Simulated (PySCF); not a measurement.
Gas-phase reaction: N2 + i-Si4H10 + 2 SiH4 ⇌ 2 trisilylamine

Computed with PySCF and rigid-rotor harmonic-oscillator thermochemistry at 1 bar. † marks an energy on the PBE0/def2-TZVP geometry and frequencies; other levels use their own. 6-31G* has spherical d functions here. All species are closed-shell singlets. B3LYP is the form with VWN-RPA correlation. The harmonic model lacks anharmonicity and excited electronic states, which grow with temperature; levels with a mode under 35 cm⁻¹ are left out. Internal rotation in i-Si4H10, trisilylamine is treated as a harmonic vibration of one conformer, which makes the entropy rough.

ΔH° and ΔS° at 298 K: B3LYP/6-31G* -270 kJ, -274 J/K; B3LYP/def2-TZVP† -323 kJ, -277 J/K; HF/6-31G* -280 kJ, -291 J/K; HF/def2-TZVP† -338 kJ, -277 J/K; M06-2X/def2-TZVP† -414 kJ, -277 J/K.

Task: With the heat capacities included, give log10 K (1 bar) at 600, 1400, 1600, 1800, 2000 K from B3LYP/6-31G*, B3LYP/def2-TZVP†, HF/6-31G*, HF/def2-TZVP†, M06-2X/def2-TZVP†.

Result: 
| T (K) | B3LYP/6-31G* | B3LYP/def2-TZVP† | HF/6-31G* | HF/def2-TZVP† | M06-2X/def2-TZVP† |
|---|---|---|---|---|---|
| 600 | 9.1 | 13.6 | 9.1 | 14.9 | 21.5 |
| 1400 | -4.0 | -2.2 | -4.6 | -1.6 | 1.2 |
| 1600 | -5.2 | -3.6 | -5.8 | -3.1 | -0.6 |
| 1800 | -6.0 | -4.6 | -6.8 | -4.2 | -2.0 |
| 2000 | -6.7 | -5.5 | -7.5 | -5.1 | -3.1 |
